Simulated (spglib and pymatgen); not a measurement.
Simulated powder pattern, Cu Kα, λ = 1.54184 Å (kinematic, ideal powder, no thermal factors, no anomalous dispersion; the 14 strongest lines at most, above 1 %, up to 2θ = 90°):

```tsv
2θ (°)	I/Imax (%)
10.16	15
11.59	20
14.30	12
24.24	16
24.79	30
25.89	12
28.82	31
29.84	100
31.56	26
43.52	15
45.60	24
46.20	17
48.75	23
50.96	25
```

Task: Pick the candidate that matches the pattern.
A. GeAs2, Pbam (No. 55), a = 10.5975 Å, b = 15.2722 Å, c = 3.7358 Å, α = β = γ = 90.00°
B. InAs, P6₃mc (No. 186), a = b = 4.3114 Å, c = 7.0888 Å, α = β = 90.00°, γ = 120.00°
C. As2S3, P2₁/c (No. 14), a = 4.4718 Å, b = 10.0422 Å, c = 12.1989 Å, α = γ = 90.00°, β = 110.99°
D. Ge3Pt2, Pnma (No. 62), a = 16.3836 Å, b = 3.4687 Å, c = 6.2048 Å, α = β = γ = 90.00°

Result: A, GeAs2, Pbam (No. 55), a = 10.5975 Å, b = 15.2722 Å, c = 3.7358 Å, α = β = γ = 90.00°

Other candidates: InAs, DFT-relaxed, Materials Project mp-1007652; As2S3, DFT-relaxed, Materials Project mp-641; Ge3Pt2, DFT-relaxed, Materials Project mp-542587.

Coordinates from mp-17524 of the Materials Project (computed, not measured). Worked out with spglib and pymatgen to 0.01 Å.
